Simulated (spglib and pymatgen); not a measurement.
Space group Fm-3m (No. 225); a = 10.732 Å, b = 10.732 Å, c = 10.732 Å, α = 90.00°, β = 90.00°, γ = 90.00°

| atom | site | symmetry | x | y | z |
|---|---|---|---|---|---|
| K | 8c | -43m | 0.2500 | 0.2500 | 0.2500 |
| Na | 4b | m-3m | 0.5000 | 0.5000 | 0.5000 |
| Y | 4a | m-3m | 0.0000 | 0.0000 | 0.0000 |
| Cl | 24e | 4m.m | 0.0000 | 0.0000 | 0.2451 |

Task: Which lines does a powder of this crystal give with Cu Kα radiation (λ = 1.54184 Å)?

Result: Simulated powder pattern, Cu Kα, λ = 1.54184 Å (kinematic, ideal powder, no thermal factors, no anomalous dispersion; the 30 strongest lines at most, above 1 %, up to 2θ = 90°):

| 2θ (°) | d (Å) | I/Imax (%) | hkl |
|---|---|---|---|
| 14.29 | 6.196 | 33 | (111) |
| 16.52 | 5.366 | 39 | (200) |
| 23.44 | 3.794 | 45 | (220) |
| 27.57 | 3.236 | 16 | (311) |
| 28.82 | 3.098 | 41 | (222) |
| 33.40 | 2.683 | 100 | (400) |
| 36.49 | 2.462 | 5.6 | (331) |
| 37.48 | 2.400 | 19 | (420) |
| 41.21 | 2.191 | 21 | (422) |
| 43.83 | 2.065 | 8.0 | (511)+(333) |
| 47.95 | 1.897 | 64 | (440) |
| 50.30 | 1.814 | 7.7 | (531) |
| 51.06 | 1.789 | 9.4 | (442)+(600) |
| 54.04 | 1.697 | 9.2 | (620) |
| 56.91 | 1.618 | 12 | (622) |
| 59.69 | 1.549 | 21 | (444) |
| 61.73 | 1.503 | 4.4 | (551)+(711) |
| 62.39 | 1.488 | 4.2 | (640) |
| 65.03 | 1.434 | 9.9 | (642) |
| 66.97 | 1.397 | 3.6 | (553)+(731) |
| 70.15 | 1.342 | 9.3 | (800) |
| 72.65 | 1.301 | 5.2 | (644)+(820) |
| 75.11 | 1.265 | 4.6 | (822)+(660) |
| 76.94 | 1.239 | 2.5 | (751)+(555) |
| 77.54 | 1.231 | 4.5 | (662) |
| 79.95 | 1.200 | 26 | (840) |
| 81.75 | 1.178 | 2.7 | (911)+(753) |
| 82.35 | 1.171 | 3.7 | (842) |
| 84.73 | 1.144 | 2.3 | (664) |
| 89.47 | 1.095 | 20 | (844) |

Coordinates from mp-1110860 of the Materials Project (computed, not measured). By spglib and pymatgen, symprec 0.01 Å.
